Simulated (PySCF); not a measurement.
Ligands exchanged one at a time, In F-NH2. All species are isolated molecules in the gas phase. One relaxed conformer stands for each flexible species; it need not be the lowest. Strings in code marks are SMILES.

Computed with PySCF with r2SCAN-D4/def2-TZVP. Excitations are Tamm–Dancoff values on a coarser integration grid. The basis has no diffuse functions, so Rydberg states are missing or too high.

```
species                                           HOMO (eV)  S1 excitation (TDA) (eV)  S1 oscillator strength
------------------------------------------------  ---------  ------------------------  ----------------------
0 of 3 F replaced by NH2 (`[F][In]([F])[F]`)          -9.63                      5.66                   0.000
1 of 3 F replaced by NH2 (`[NH2][In]([F])[F]`)        -7.36                      4.76                   0.060
2 of 3 F replaced by NH2 (`[NH2][In]([NH2])[F]`)      -6.53                      4.74                   0.006
3 of 3 F replaced by NH2                              -5.71                      4.68                   0.003
```
